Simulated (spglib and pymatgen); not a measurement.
Simulated powder pattern, Cu Kα1, λ = 1.54056 Å (kinematic, ideal powder, no thermal factors, no anomalous dispersion; the 14 strongest lines at most, above 1 %, up to 2θ = 90°):

```tsv
2θ (°)	I/Imax (%)
12.12	17
27.82	100
29.64	48
32.13	7.6
36.93	7.8
37.32	17
42.41	19
48.05	15
51.48	18
51.49	18
57.47	8.7
57.75	9.9
59.17	9.2
68.84	7.8
```

Question: Which structure gives this pattern?
A) Ba2H6Pt, Cmce (No. 64), a = 14.5929 Å, b = 6.0235 Å, c = 6.0225 Å, α = β = γ = 90.00°
B) BaH4O6, C2/c (No. 15), a = 10.5945 Å, b = 6.1685 Å, c = 8.8273 Å, α = γ = 90.00°, β = 104.40°
C) K3H5Pt, P4/mbm (No. 127), a = b = 7.3601 Å, c = 5.7141 Å, α = β = γ = 90.00°
D) Ba(Ge3Pt)4, Im-3 (No. 204), a = b = c = 8.7229 Å, α = β = γ = 90.00°

Answer: A, Ba2H6Pt, Cmce (No. 64), a = 14.5929 Å, b = 6.0235 Å, c = 6.0225 Å, α = β = γ = 90.00°

Other candidates: K3H5Pt, DFT-relaxed, Materials Project mp-642821; Ba(Ge3Pt)4, DFT-relaxed, Materials Project mp-642304; BaH4O6, DFT-relaxed, Materials Project mp-625888.

Coordinates from mp-643253 of the Materials Project (computed, not measured). Worked out with spglib and pymatgen to 0.01 Å.
